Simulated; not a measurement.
Space group P6₃/mmc (No. 194); a = b = 4.441 Å, c = 5.315 Å, α = β = 90.00°, γ = 120.00°

```csv
atom,site,symmetry,x,y,z
Si,2c,-6m2,0.3333,0.6667,0.2500
Ti,2a,-3m.,0.0000,0.0000,0.0000
Ti,2d,-6m2,0.6667,0.3333,0.2500
```

In the conventional cell, repeated periodically, the Ti atom at (0.0000, 0.0000, 0.0000) of the first cell is removed; no atom relaxes.

**Question.** Give the symmetry of the changed crystal and its independent sites.

**Answer.** Trigonal, point group -3m (order 12, from 24), Pearson symbol hP5. Geometry alone; nothing is said of energy. Sites in one of the equivalent settings:

Space group P-3m1 (No. 164); a = b = 4.4410 Å, c = 5.3146 Å, α = β = 90.00°, γ = 120.00°

| atom | site | symmetry | x | y | z |
|---|---|---|---|---|---|
| Si | 2d | 3m. | 0.3333 | 0.6667 | 0.2500 |
| Ti | 1b | -3m. | 0.0000 | 0.0000 | 0.5000 |
| Ti | 2d | 3m. | 0.6667 | 0.3333 | 0.2500 |

Relaxed structure: PBE, not spin-polarised, no dispersion term. These elements were put into this structure type; it need not be a real phase. (spglib and pymatgen; tolerance 0.01 Å.)
